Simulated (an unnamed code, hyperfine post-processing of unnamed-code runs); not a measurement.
# A contact shift by hand: 7Li in Li2Cr5P4O16

A spin-polarised calculation (DFT, PBEsol+U, plane-wave PAW, default files (PAW set soft_2), collinear spin, scalar-relativistic; the unnamed code) with all Cr moments parallel (S = 2 each) puts a spin density ρ↑ − ρ↓ of 0.001987 e/Å³, counted along the moments, at one Li nucleus (3 Cr through links of 104 to 108° (2) and 114° (1)). Take g = 2, spin-only moments and Θ = 0 K (a pure Curie law); γ/2π of 7Li is 16.5483 MHz/T.

**Task.** Find the contact field, the hyperfine constant and the contact shift at 330 K and 380 K, supposing that the crystal is a paramagnet with these local moments at both.

1. A spin density ρ_s carries a moment density μB ρ_s, and the contact field is B_c = (2μ₀/3) μB ρ_s. For 1 e/Å³ that is 7.769 T, so B_c = 0.01544 T.

2. With H = A S·I summed over the ions, A = γB_c/(2πS) = 16.5483 × 0.01544 / 2 = 0.128 MHz.

3. In a field B0 the paramagnet reaches only a fraction of saturation, M/M_sat = g μB (S + 1) B0 / [3 k_B (T − Θ)]. At 330 K this is 4.0710e-03 per tesla, or 1.91 % at 4.7 T.

4. The shift is that fraction of B_c over B0, so B0 drops out: δ = 0.01544 × 4.0710e-03 × 10⁶ = 63 ppm at 330 K.

5. At 380 K it scales by (330 − Θ)/(380 − Θ) = 0.868, to 55 ppm.

6. The sign says that the spin at the nucleus is parallel to the Cr moments, as where half-filled orbitals delocalise onto the site. Over this level and the 2 others of the session's ladder with the same moment and an open gap (any hybrids aside), the field runs from 0.00474 to 0.0154 T. Spin flips in this cell gave a rough Θ of -75 K, not relied on, which would scale the first shift by 0.81. Orbital and pseudocontact parts are not included.

Wall times in the study that this comes from, which may hold more runs than are used here (unnamed code, Li2Cr5P4O16, 27 atoms, k-mesh 4×3×3), all on 8 threads of AMD EPYC 9R45 (Zen 5), shared host:

| run | level | cutoff | runs | wall time |
| --- | --- | --- | --- | --- |
| relaxation of atoms and fields at the nuclei | PBEsol+U, spin-polarised | 420 eV | 1 | 51 s |
| SCF and fields at the nuclei | PBEsol+U, spin-polarised | 420 eV | 4 | 7.5 to 13 s each |
| SCF and fields at the nuclei | r2SCAN, spin-polarised | 500 eV | 1 | 17 s |
| SCF and fields at the nuclei | r2SCAN+U, spin-polarised | 500 eV | 1 | 21 s |
| SCF and fields at the nuclei (altered settings) | PBEsol+U, spin-polarised | 420 eV | 1 | 9.2 s |

[Hosts, paths, dates, database ids (printed as entryN), source tags and the programs' standing remarks are cut or masked in the printed files.]
